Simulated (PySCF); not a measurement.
Gas-phase reaction: AlClF2 + ClF ⇌ AlF3 + Cl2

Method: PySCF energies plus ideal-gas RRHO corrections (1 bar). The comparison is the NASA 1993 polynomial table, which mixes measured and estimated data. † marks an energy on the PBE0/def2-TZVP geometry and frequencies; other levels use their own. CCSD(T) freezes the core. 6-31G* has spherical d functions here. All species are closed-shell singlets. B3LYP is the form with VWN-RPA correlation. For this reaction the table lies outside the span of B3LYP, CCSD(T), M06-2X, MP2, PBE0, r2SCAN, ωB97M-V, ωB97X-V in their largest bases here; which side is off was not settled. CCSD(T) isn't extrapolated to the basis-set limit; its ΔH°(298 K) is -132.6 kJ in def2-SVP and -145.8 kJ in def2-TZVPP. The harmonic model lacks anharmonicity and excited electronic states, which grow with temperature; levels with a mode under 35 cm⁻¹ are left out. The table's entry may be an old estimate for AlClF2, ClF, AlF3 (not checked at source).

log10 K (1 bar standard state):

```
T (K)  table  B3LYP/6-31G*  CCSD(T)/def2-SVP†  CCSD(T)/def2-TZVPP†
-----  -----  ------------  -----------------  -------------------
500     15.9          12.8               13.0                 14.4
600     13.1          10.5               10.7                 11.8
800      9.6           7.6                7.8                  8.7
1000     7.5           5.9                6.1                  6.8
1800     3.8           2.9                3.0                  3.4
```
Ten kJ in ΔG° is worth 1.04 decades in K at 500 K and 0.29 at 1800 K.
